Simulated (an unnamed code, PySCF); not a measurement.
Process, species as SMILES: C=C/C=C\C + 6 [H][H] (H2) → 5 C (CH4)
Each molecule is optimised on its own at B3LYP-D3(BJ)/def2-TZVP (unnamed code), one conformer each, not searched for the lowest. Unstable Hartree-Fock reference: C=C/C=C\C.

Property: energy of full hydrogenation (enthalpy at 298 K, with B3LYP-D3(BJ) rigid-rotor harmonic-oscillator terms from PySCF), in kcal/mol. Cores are frozen in the correlated levels unless marked. Spin-orbit coupling is left out. Non-relativistic. CBS marks a two-point X^-3 extrapolation of the correlation energy; Hartree-Fock from the larger set. [CCSD(T)-MP2]/basis is that difference in the basis named.

From measured enthalpies of formation at 298 K: -108.5 kcal/mol (C=C/C=C\C 19.5, CRC Handbook; [H][H] (H2) 0.0, ATcT 1.112; C (CH4) -17.8, ATcT 1.112). It holds spin-orbit effects, and any other conformers, which the calculations lack, and core correlation, which the frozen-core levels lack. This is an older compilation, not checked against later work.

```json
[
 {"level": "SVWN5/def2-TZVPD", "program": "unnamed code", "energy of full hydrogenation (kcal/mol)": "-117.4", "error against measurement": "-8.9"},
 {"level": "revPBE/def2-TZVPD", "program": "unnamed code", "energy of full hydrogenation (kcal/mol)": "-105.9", "error against measurement": "2.6"},
 {"level": "B3LYP/def2-TZVPD", "program": "unnamed code", "energy of full hydrogenation (kcal/mol)": "-112.2", "error against measurement": "-3.7"},
 {"level": "PBE0-D4/def2-TZVPD", "program": "unnamed code + dftd4", "energy of full hydrogenation (kcal/mol)": "-116.1", "error against measurement": "-7.6"},
 {"level": "TPSSh/def2-TZVPD", "program": "PySCF", "energy of full hydrogenation (kcal/mol)": "-108.8", "error against measurement": "-0.3"},
 {"level": "SCS-MP2/cc-pVDZ", "program": "unnamed code", "energy of full hydrogenation (kcal/mol)": "-111.5", "error against measurement": "-3.0"},
 {"level": "RI-MP2/CBS(cc-pVTZ,cc-pVQZ)+[CCSD(T)-MP2]/cc-pVTZ", "program": "unnamed code", "energy of full hydrogenation (kcal/mol)": "-109.8", "error against measurement": "-1.3"}
]
```

Nearest to the measured value here: TPSSh/def2-TZVPD; farthest: SVWN5/def2-TZVPD.
